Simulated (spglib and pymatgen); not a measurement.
A powder of TmMnGe is hexagonal.

Simulated powder pattern, Cu Kα, λ = 1.54184 Å (kinematic, ideal powder, no thermal factors, no anomalous dispersion; the 18 strongest lines at most, above 1 %, up to 2θ = 90°):

```tsv
2θ (°)	I/Imax (%)
21.71	15
26.18	21
30.32	26
34.26	99
37.60	100
40.48	40
44.26	29
46.19	14
46.39	14
54.59	10
56.25	19
61.01	35
61.52	22
65.89	9.9
73.77	17
74.23	17
74.99	10
77.01	12
```

Task: Assign Miller indices and find the cell.

Result: Centring P, a = b = 6.809 Å, c = 4.093 Å, α = β = 90.00°, γ = 120.00°. Lines: 21.71° (0001), 26.18° (1 1 -2 0), 30.32° (2 0 -2 0), 34.26° (1 1 -2 1), 37.60° (2 0 -2 1), 40.48° (2 1 -3 0), 44.26° (0002), 46.19° (3 0 -3 0), 46.39° (2 1 -3 1), 54.59° (2 0 -2 2), 56.25° (3 1 -4 0), 61.01° (3 1 -4 1), 61.52° (2 1 -3 2), 65.89° (3 0 -3 2), 73.77° (3 2 -5 1), 74.23° (3 1 -4 2), 74.99° (1 1 -2 3), 77.01° (2 0 -2 3). The structure behind the pattern has space group P-62m (No. 189); the lines alone need not fix it.

Structure: Materials Project mp-11615, relaxed with DFT. (spglib and pymatgen; tolerance 0.01 Å.)
